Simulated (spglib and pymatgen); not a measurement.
```cif
data_Cu3O14P4
_chemical_formula_sum 'Cu3 P4 O14'
_space_group_name_H-M_alt 'P-1'
_space_group_IT_number 2
_space_group_name_Hall '-P 1'
_cell_length_a 4.84665
_cell_length_b 7.03694
_cell_length_c 8.48235
_cell_angle_alpha 67.970
_cell_angle_beta 75.664
_cell_angle_gamma 72.095
loop_
_atom_site_label
_atom_site_type_symbol
_atom_site_symmetry_multiplicity
_atom_site_Wyckoff_symbol
_atom_site_fract_x
_atom_site_fract_y
_atom_site_fract_z
_atom_site_occupancy
Cu1 Cu 2 i 0.03590 0.16910 0.55920 1
Cu2 Cu 1 a 0.00000 0.00000 0.00000 1
P1 P 2 i 0.37680 0.48690 0.29720 1
P2 P 2 i 0.35050 0.15760 0.18390 1
O1 O 2 i 0.30760 0.33110 0.48090 1
O2 O 2 i 0.18350 0.05240 0.37100 1
O3 O 2 i 0.69710 0.47880 0.26680 1
O4 O 2 i 0.29640 0.40160 0.16450 1
O5 O 2 i 0.21730 0.15730 0.04120 1
O6 O 2 i 0.17390 0.71330 0.26620 1
O7 O 2 i 0.67950 0.05540 0.18500 1
```

Task: How many optical modes are there at Γ, of which symmetry, and which show in IR and Raman spectra?

Result: Point group -1, 21 atoms in the primitive cell, 63 modes. Γ = 30Ag + 33Au. Acoustic: 3Au. IR active: 30Au. Raman active: 30Ag. Silent: none. (Labels as in phonopy's character tables, standard setting.)

Task: State what symmetry allows for the dielectric, piezoelectric and elastic tensors.

Result: 
| Item | Result |
|---|---|
| Point group | -1 |
| Centre of inversion | yes |
| Chiral (Sohncke) group | no |
| Spontaneous polarisation | forbidden |
| Dielectric tensor | 6 independent; non-zero ε11, ε22, ε33, ε23, ε13, ε12 |
| Piezoelectric tensor | all zero |
| Elastic tensor | 21 independent; non-zero C11, C12, C13, C14, C15, C16, C22, C23, C24, C25, C26, C33, C34, C35, C36, C44, C45, C46, C55, C56, C66 |

(Cartesian frame: a along x, b in the xy plane; Voigt indices.)

Coordinates from mp-1190666 of the Materials Project (computed, not measured). (spglib and pymatgen; tolerance 0.01 Å.)
